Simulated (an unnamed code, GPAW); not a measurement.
# Screening of a field by 1T-SbTeCl bilayer, AA, part 2 of 3

Wanted: the out-of-plane polarisability of 1T-SbTeCl bilayer, AA.

GPAW 26.7.0 and the unnamed code; unnamed-code plane waves; layer without images along its normal, relaxation of atoms and in-plane cell, with D3(BJ) dispersion (the session's first sound run).

So far. Step 2 (Relaxation): The relaxation lowered the energy of the cell by 0.797 eV.

## (3) Plane waves, PBE

With the geometry fixed, the planar mean of the potential gives the vacuum level on each side.

This step: GPAW, PAW setups; slab in vacuum (GPAW 26.7.0).

The cell differs from the one that the last finished run ended in (c 41.716 → 23.632 Å).

Contents of run.py:

```python
import json
import numpy as np
from ase import Atoms
from gpaw import GPAW, PW

slab = Atoms(
    ['Cl', 'Sb', 'Te', 'Cl', 'Sb', 'Te'],
    positions=[
        [2.07147, 1.19597, 7.00000],
        [0.00000, -0.00000, 8.60061],
        [-0.00000, 2.39193, 10.34969],
        [2.07147, 1.19597, 13.29034],
        [0.00000, 0.00000, 14.88408],
        [-0.00000, 2.39193, 16.63244]],
    cell=[[4.14295, 0.0, -0.0], [-2.07147, 3.5879, 0.0], [-0.0, 0.0, 23.6324]],
    pbc=[True, True, False])

slab.calc = GPAW(mode=PW(400), xc='PBE', kpts={'size': (9, 9, 1), 'gamma': True},
                 occupations={'name': 'fermi-dirac', 'width': 0.05}, nbands='140%',
                 convergence={'density': 1e-05}, maxiter=200,
                 poissonsolver={'dipolelayer': 'xy'},
                 symmetry={'tolerance': 1e-3}, txt='slab.txt')
result = {}
energy = slab.get_potential_energy()
fermi = slab.calc.get_fermi_level()
v = slab.calc.get_electrostatic_potential().mean((0, 1)) - fermi
n = slab.calc.get_pseudo_density().mean((0, 1))
L = slab.cell[2, 2]
z = np.arange(len(v)) * L / len(v)
low, high = slab.positions[:, 2].min(), slab.positions[:, 2].max()
below, above = np.interp([low - 4.8, high + 4.8], z, v)
slopes = [np.interp(x, z, np.gradient(v, z)) for x in (low - 4.8, high + 4.8)]
eps = np.array([[slab.calc.get_eigenvalues(k, s) for k in range(len(slab.calc.get_ibz_k_points()))]
                for s in range(slab.calc.get_number_of_spins())]) - fermi
top, bottom = eps[eps < 0].max(), eps[eps > 0].min()
dipole = slab.get_dipole_moment()[2]
print(f'energy {energy:.4f} eV, Fermi level {fermi:.4f} eV, dipole {dipole:.5f} e A')
print(f'potential 4.8 A off the faces, from the Fermi level: lower {below:.4f} eV, upper {above:.4f} eV')
print(f'slope of the potential there: lower {slopes[0]:.5f}, upper {slopes[1]:.5f} eV/A')
print(f'nearest levels on the mesh: {top:.4f} and {bottom:.4f} eV')
print('magnetic moment', round(slab.get_magnetic_moment(), 3))
result.update(energy=energy, fermi=fermi, dipole=dipole, below=below, above=above, slopes=slopes, edges=[top, bottom],
              z=z.tolist(), v=v.tolist(), n=n.tolist(), positions=slab.positions.tolist(),
              forces=slab.get_forces(apply_constraint=False).tolist(), moments=slab.get_magnetic_moments().tolist())
json.dump(result, open('result.json', 'w'))
```

The run is started by

```
$ OMP_NUM_THREADS=1 OPENBLAS_NUM_THREADS=1 python run.py
```

The program printed:

```text
energy -21.2068 eV, Fermi level 0.0346 eV, dipole 0.18763 e A
potential 4.8 A off the faces, from the Fermi level: lower 6.3362 eV, upper 4.0449 eV
slope of the potential there: lower -0.00007, upper 0.00017 eV/A
nearest levels on the mesh: -0.3501 and 0.2391 eV
magnetic moment 0.0
```

This step gave:

* dipole along the normal: 0.1876 e·Å
* levels nearest the Fermi level on the mesh: -0.3501, 0.2391 eV from the Fermi level
* upper work function: 4.045 eV
* lower work function: 6.336 eV
* upper ionisation energy: 4.395 eV

The electrostatic potential energy of an electron (without an applied field's), less the Fermi level, planar mean by z:

```tsv
z (Å)	electrostatic potential energy of an electron (without an applied field's), less the Fermi level, planar mean (eV)
0.0	5.19
0.5	6.34
1.0	6.34
1.5	6.34
2.0	6.34
2.5	6.34
3.0	6.34
3.5	6.34
4.0	6.33
4.5	6.33
5.0	6.30
5.5	6.13
6.0	5.24
6.5	0.688
7.0	-8.51
7.5	-2.11
8.0	-3.96
8.5	-12.7
9.0	-8.36
9.5	-3.35
10.0	-9.53
10.5	-12.5
11.0	-2.12
11.5	3.12
12.0	4.26
12.5	2.83
13.0	-4.89
13.5	-7.80
14.0	-2.58
14.5	-9.07
15.0	-13.8
15.5	-6.00
16.0	-5.87
16.5	-14.1
17.0	-9.16
17.5	-0.0953
18.0	2.98
18.5	3.78
19.0	3.98
19.5	4.03
20.0	4.04
20.5	4.04
21.0	4.04
21.5	4.05
22.0	4.05
22.5	4.05
23.0	4.05
23.5	4.75
```

The pseudo valence density, planar mean oscillates, so the rows of the table below give means over windows of 1 Å about each position, cut where the curve ends. Its maxima inside the range that stand out by 2 % of the span (Å: e/Å³): 7.4: 0.351, 8.7: 1.06, 10.8: 0.214, 13.5: 0.348, 15.0: 1.02, 17.1: 0.221. Its minima: 7.8: 0.280, 10.3: 0.0859, 12.0: 0.0477, 14.1: 0.284, 16.7: 0.0855.

Pseudo valence density, planar mean against z; means over each step:

```tsv
z (Å)	pseudo valence density, planar mean (e/Å³)
3	5.7e-6
4	1.4e-4
5	0.00381
6	0.0950
7	0.317
8	0.465
9	0.606
10	0.205
11	0.163
12	0.0709
13	0.276
14	0.348
15	0.735
16	0.259
17	0.163
18	0.0573
19	0.00405
20	2.5e-4
21	1.5e-5
```

Force by atom:

```tsv
atom	x (eV/Å)	y (eV/Å)	z (eV/Å)	size
Cl1	0.0000	0.0000	-0.0601	0.0601
Sb2	0.0000	0.0000	-0.0442	0.0442
Te3	0.0000	0.0000	-0.0587	0.0587
Cl4	0.0000	0.0000	0.0179	0.0179
Sb5	0.0000	0.0000	0.0707	0.0707
Te6	0.0000	0.0000	0.0743	0.0743
```

The layer is gapped, so the Fermi level lies somewhere inside the gap, set by smearing and numerics, and these work functions are no property of the material; the band edges below the vacuum level are. The potential is flat to 1.7e-4 eV/Å where it is read, so the vacuum is wide enough. The geometry is the other program's minimum (found with a dispersion term); here the largest force on a free atom is 0.074 eV/Å.

## (4) In a field

A uniform field along the normal polarises the slab; the atoms stay fixed, so this is the electronic response alone.

Edit run.py of step 3 so:

```diff
@@ -4,2 +4,3 @@
 from gpaw import GPAW, PW
+from gpaw.external import ConstantElectricField
 
@@ -21,2 +22,3 @@
                  poissonsolver={'dipolelayer': 'xy'},
+                 external=ConstantElectricField(-0.2, [0, 0, 1]),
                  symmetry={'tolerance': 1e-3}, txt='slab.txt')
```

The program printed:

```text
energy -21.1867 eV, Fermi level 0.0024 eV, dipole 0.01133 e A
potential 4.8 A off the faces, from the Fermi level: lower 5.3218 eV, upper 5.1838 eV
slope of the potential there: lower -0.00001, upper 0.00031 eV/A
nearest levels on the mesh: -0.2790 and 0.1678 eV
magnetic moment 0.0
```

This step gave:

```
dipole along the normal                                         : 0.01133 e·Å
levels nearest the Fermi level on the mesh                      : -0.2790, 0.1678 eV from the Fermi level
potential below the slab, the applied field's own ramp left out : 5.322 eV from the Fermi level
potential above the slab, the applied field's own ramp left out : 5.184 eV from the Fermi level
```

The electrostatic potential energy of an electron (without an applied field's), less the Fermi level, planar mean by z:

```tsv
z (Å)	electrostatic potential energy of an electron (without an applied field's), less the Fermi level, planar mean (eV)
0.0	5.25
0.5	5.32
1.0	5.32
1.5	5.32
2.0	5.32
2.5	5.32
3.0	5.32
3.5	5.32
4.0	5.32
4.5	5.32
5.0	5.29
5.5	5.13
6.0	4.26
6.5	-0.245
7.0	-9.37
7.5	-2.89
8.0	-4.64
8.5	-13.3
9.0	-8.85
9.5	-3.75
10.0	-9.82
10.5	-12.7
11.0	-2.23
11.5	3.09
12.0	4.30
12.5	2.94
13.0	-4.71
13.5	-7.53
14.0	-2.22
14.5	-8.61
15.0	-13.3
15.5	-5.34
16.0	-5.12
16.5	-13.2
17.0	-8.21
17.5	0.932
18.0	4.07
18.5	4.90
19.0	5.11
19.5	5.16
20.0	5.18
20.5	5.18
21.0	5.18
21.5	5.18
22.0	5.18
22.5	5.18
23.0	5.18
23.5	5.23
```

Force by atom:

```tsv
atom	x (eV/Å)	y (eV/Å)	z (eV/Å)	size
Cl1	0.0000	0.0000	-0.0163	0.0163
Sb2	0.0000	0.0000	-0.0966	0.0966
Te3	0.0000	0.0000	-0.0494	0.0494
Cl4	0.0000	0.0000	0.0421	0.0421
Sb5	0.0000	0.0000	0.0322	0.0322
Te6	0.0000	0.0000	0.0828	0.0828
```

The dipole is now 0.0113 e Å, against 0.19 in the run without a field.

## (5) Field on

Edit run.py of step 4 so:

```diff
@@ -22,3 +22,3 @@
                  poissonsolver={'dipolelayer': 'xy'},
-                 external=ConstantElectricField(-0.2, [0, 0, 1]),
+                 external=ConstantElectricField(-0.1, [0, 0, 1]),
                  symmetry={'tolerance': 1e-3}, txt='slab.txt')
```

The program printed:

```text
energy -21.1924 eV, Fermi level 0.0185 eV, dipole 0.10005 e A
potential 4.8 A off the faces, from the Fermi level: lower 5.8303 eV, upper 4.6122 eV
slope of the potential there: lower -0.00004, upper 0.00023 eV/A
nearest levels on the mesh: -0.3130 and 0.2021 eV
magnetic moment 0.0
```

This step gave:

```yaml
dipole_along_the_normal: 0.1000 e·Å
levels_nearest_the_fermi_level_on_the_mesh: -0.3130, 0.2021 eV from the Fermi level
potential_below_the_slab_the_applied_field_s_own_ramp_left_out: 5.830 eV from the Fermi level
potential_above_the_slab_the_applied_field_s_own_ramp_left_out: 4.612 eV from the Fermi level
```

Electrostatic potential energy of an electron (without an applied field's), less the Fermi level, planar mean against z:

z (Å), electrostatic potential energy of an electron (without an applied field's), less the Fermi level, planar mean (eV) and a bar from the least value:
```
      0.0        5.2 #############################
      0.5        5.8 ##############################
      1.0        5.8 ##############################
      1.5        5.8 ##############################
      2.0        5.8 ##############################
      2.5        5.8 ##############################
      3.0        5.8 ##############################
      3.5        5.8 ##############################
      4.0        5.8 ##############################
      4.5        5.8 ##############################
      5.0        5.8 ##############################
      5.5        5.6 ##############################
      6.0        4.8 ############################
      6.5        0.2 #####################
      7.0       -8.9 #######
      7.5       -2.5 #################
      8.0       -4.3 ##############
      8.5      -13.0 #
      9.0       -8.6 ########
      9.5       -3.5 ################
     10.0       -9.7 ######
     10.5      -12.6 ##
     11.0       -2.2 ##################
     11.5        3.1 ##########################
     12.0        4.3 ############################
     12.5        2.9 #########################
     13.0       -4.8 ##############
     13.5       -7.7 #########
     14.0       -2.4 #################
     14.5       -8.8 #######
     15.0      -13.5 
     15.5       -5.7 ############
     16.0       -5.5 #############
     16.5      -13.7 
     17.0       -8.7 ########
     17.5        0.4 ######################
     18.0        3.5 ##########################
     18.5        4.3 ############################
     19.0        4.5 ############################
     19.5        4.6 ############################
     20.0        4.6 ############################
     20.5        4.6 ############################
     21.0        4.6 ############################
     21.5        4.6 ############################
     22.0        4.6 ############################
     22.5        4.6 ############################
     23.0        4.6 ############################
     23.5        5.0 #############################
```

Force by atom:

```tsv
atom	x (eV/Å)	y (eV/Å)	z (eV/Å)	size
Cl1	0.0000	0.0000	-0.0379	0.0379
Sb2	0.0000	0.0000	-0.0715	0.0715
Te3	0.0000	0.0000	-0.0531	0.0531
Cl4	0.0000	0.0000	0.0340	0.0340
Sb5	0.0000	0.0000	0.0504	0.0504
Te6	0.0000	0.0000	0.0787	0.0787
```

The dipole is now 0.100 e Å, against 0.19 in the run without a field.

## (6) Field on

Edit run.py of step 5 so:

```diff
@@ -22,3 +22,3 @@
                  poissonsolver={'dipolelayer': 'xy'},
-                 external=ConstantElectricField(-0.1, [0, 0, 1]),
+                 external=ConstantElectricField(-0.05, [0, 0, 1]),
                  symmetry={'tolerance': 1e-3}, txt='slab.txt')
```

The program printed:

```text
energy -21.1985 eV, Fermi level 0.0266 eV, dipole 0.14413 e A
potential 4.8 A off the faces, from the Fermi level: lower 6.0831 eV, upper 4.3282 eV
slope of the potential there: lower -0.00005, upper 0.00019 eV/A
nearest levels on the mesh: -0.3313 and 0.2204 eV
magnetic moment 0.0
```

## (7) In a field

Edit run.py of step 6 so:

```diff
@@ -22,3 +22,3 @@
                  poissonsolver={'dipolelayer': 'xy'},
-                 external=ConstantElectricField(-0.05, [0, 0, 1]),
+                 external=ConstantElectricField(0.05, [0, 0, 1]),
                  symmetry={'tolerance': 1e-3}, txt='slab.txt')
```

The program printed:

```text
energy -21.2174 eV, Fermi level 0.0427 eV, dipole 0.23206 e A
potential 4.8 A off the faces, from the Fermi level: lower 6.5880 eV, upper 3.7627 eV
slope of the potential there: lower -0.00007, upper 0.00013 eV/A
nearest levels on the mesh: -0.3697 and 0.2586 eV
magnetic moment 0.0
```

The electrostatic potential energy of an electron (without an applied field's), less the Fermi level, planar mean by z:

z (Å), electrostatic potential energy of an electron (without an applied field's), less the Fermi level, planar mean (eV) and a bar from the least value:
```
      0.0        5.2 ############################
      0.5        6.6 ##############################
      1.0        6.6 ##############################
      1.5        6.6 ##############################
      2.0        6.6 ##############################
      2.5        6.6 ##############################
      3.0        6.6 ##############################
      3.5        6.6 ##############################
      4.0        6.6 ##############################
      4.5        6.6 ##############################
      5.0        6.5 ##############################
      5.5        6.4 ##############################
      6.0        5.5 ############################
      6.5        0.9 ######################
      7.0       -8.3 #########
      7.5       -1.9 ##################
      8.0       -3.8 ###############
      8.5      -12.5 ###
      9.0       -8.2 #########
      9.5       -3.3 ################
     10.0       -9.5 #######
     10.5      -12.4 ###
     11.0       -2.1 ##################
     11.5        3.1 #########################
     12.0        4.2 ###########################
     12.5        2.8 #########################
     13.0       -4.9 #############
     13.5       -7.9 #########
     14.0       -2.7 #################
     14.5       -9.2 #######
     15.0      -14.0 #
     15.5       -6.2 ############
     16.0       -6.1 ############
     16.5      -14.3 
     17.0       -9.4 #######
     17.5       -0.4 ####################
     18.0        2.7 ########################
     18.5        3.5 ##########################
     19.0        3.7 ##########################
     19.5        3.7 ##########################
     20.0        3.8 ##########################
     20.5        3.8 ##########################
     21.0        3.8 ##########################
     21.5        3.8 ##########################
     22.0        3.8 ##########################
     22.5        3.8 ##########################
     23.0        3.8 ##########################
     23.5        4.6 ###########################
```

## (8) Field on

Edit run.py of step 7 so:

```diff
@@ -22,3 +22,3 @@
                  poissonsolver={'dipolelayer': 'xy'},
-                 external=ConstantElectricField(0.05, [0, 0, 1]),
+                 external=ConstantElectricField(0.1, [0, 0, 1]),
                  symmetry={'tolerance': 1e-3}, txt='slab.txt')
```

The program printed:

```text
energy -21.2301 eV, Fermi level 0.0507 eV, dipole 0.27579 e A
potential 4.8 A off the faces, from the Fermi level: lower 6.8393 eV, upper 3.4817 eV
slope of the potential there: lower -0.00008, upper 0.00010 eV/A
nearest levels on the mesh: -0.3901 and 0.2787 eV
magnetic moment 0.0
```

The dipole is now 0.276 e Å, against 0.19 in the run without a field.

## (9) Field on

Edit run.py of step 8 so:

```diff
@@ -22,3 +22,3 @@
                  poissonsolver={'dipolelayer': 'xy'},
-                 external=ConstantElectricField(0.1, [0, 0, 1]),
+                 external=ConstantElectricField(0.2, [0, 0, 1]),
                  symmetry={'tolerance': 1e-3}, txt='slab.txt')
```

The program printed:

```text
energy -21.2620 eV, Fermi level 0.0667 eV, dipole 0.36296 e A
potential 4.8 A off the faces, from the Fermi level: lower 7.3409 eV, upper 2.9219 eV
slope of the potential there: lower -0.00010, upper 0.00005 eV/A
nearest levels on the mesh: -0.4324 and 0.3204 eV
magnetic moment 0.0
```

Table of electrostatic potential energy of an electron (without an applied field's), less the Fermi level, planar mean by z:

```tsv
z (Å)	electrostatic potential energy of an electron (without an applied field's), less the Fermi level, planar mean (eV)
0.0	5.13
0.5	7.34
1.0	7.34
1.5	7.34
2.0	7.34
2.5	7.34
3.0	7.34
3.5	7.34
4.0	7.34
4.5	7.33
5.0	7.30
5.5	7.12
6.0	6.21
6.5	1.61
7.0	-7.66
7.5	-1.35
8.0	-3.29
8.5	-12.1
9.0	-7.87
9.5	-2.97
10.0	-9.25
10.5	-12.3
11.0	-2.03
11.5	3.14
12.0	4.21
12.5	2.72
13.0	-5.07
13.5	-8.07
14.0	-2.93
14.5	-9.52
15.0	-14.4
15.5	-6.64
16.0	-6.62
16.5	-14.9
17.0	-10.1
17.5	-1.11
18.0	1.91
18.5	2.68
19.0	2.87
19.5	2.91
20.0	2.92
20.5	2.92
21.0	2.92
21.5	2.92
22.0	2.92
22.5	2.92
23.0	2.92
23.5	4.28
```

The dipole is now 0.363 e Å, against 0.19 in the run without a field.

[end of part 2 of 3]

[Logs are printed without paths, hosts, clocks, repeated set-up lines and the standing remarks that a program may print on its own settings, such as how far it seeks lower states.]

[Hosts, paths, dates, database ids (printed as entryN), source tags and the programs' standing remarks are cut or masked in the printed files.]
